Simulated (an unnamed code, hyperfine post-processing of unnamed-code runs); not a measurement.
# Li2VP2O7: working out a paramagnetic 7Li shift

A spin-polarised calculation (DFT, PBEsol+U, plane-wave PAW, default files (PAW set soft_2), collinear spin, scalar-relativistic; the unnamed code) with all V moments parallel (S = 1.5 each) puts a spin density ρ↑ − ρ↓ of 0.001989 e/Å³, counted along the moments, at one Li nucleus (3 V through links of 108 to 112° (2) and 120° (1)). Take g = 2, spin-only moments and Θ = 0 K (a pure Curie law); γ/2π of 7Li is 16.5483 MHz/T.

**Task.** Find the contact field, the hyperfine constant and the contact shift at 330 K and 360 K, supposing that the crystal is a paramagnet with these local moments at both.

1. A spin density ρ_s carries a moment density μB ρ_s, and the contact field is B_c = (2μ₀/3) μB ρ_s. For 1 e/Å³ that is 7.769 T, so B_c = 0.01545 T.

2. With H = A S·I summed over the ions, A = γB_c/(2πS) = 16.5483 × 0.01545 / 1.5 = 0.170 MHz.

3. In a field B0 the paramagnet reaches only a fraction of saturation, M/M_sat = g μB (S + 1) B0 / [3 k_B (T − Θ)]. At 330 K this is 3.3925e-03 per tesla, or 3.19 % at 9.4 T.

4. The shift is that fraction of B_c over B0, so B0 drops out: δ = 0.01545 × 3.3925e-03 × 10⁶ = 52 ppm at 330 K.

5. At 360 K it scales by (330 − Θ)/(360 − Θ) = 0.917, to 48 ppm.

6. The sign says that the spin at the nucleus is parallel to the V moments, as where half-filled orbitals delocalise onto the site. Over this level and the 2 others of the session's ladder with the same moment and an open gap (any hybrids aside), the field runs from 0.0145 to 0.0177 T. Orbital and pseudocontact parts are not included.

Wall times in the study that this comes from, which may hold more runs than are used here (unnamed code, Li2VP2O7, 24 atoms), all on 4 threads of Intel Xeon Platinum 8375C at 2.90GHz (Ice Lake), shared host:

| run | level | k-mesh | cutoff | runs | wall time |
| --- | --- | --- | --- | --- | --- |
| relaxation of atoms and fields at the nuclei | PBEsol+U, spin-polarised | 4×3×3 | 420 eV | 1 | 99 s |
| SCF and fields at the nuclei | PBEsol+U, spin-polarised | 5×4×3 | 420 eV | 2 | 40 to 54 s each |
| SCF and fields at the nuclei | r2SCAN, spin-polarised | 5×4×3 | 500 eV | 1 | 65 s |
| SCF and fields at the nuclei | r2SCAN+U, spin-polarised | 5×4×3 | 500 eV | 1 | 72 s |
| SCF and fields at the nuclei (altered settings) | PBEsol+U, spin-polarised | 5×4×3 | 420 eV | 1 | 37 s |

[Hosts, paths, dates, database ids (printed as entryN), source tags and the programs' standing remarks are cut or masked in the printed files.]
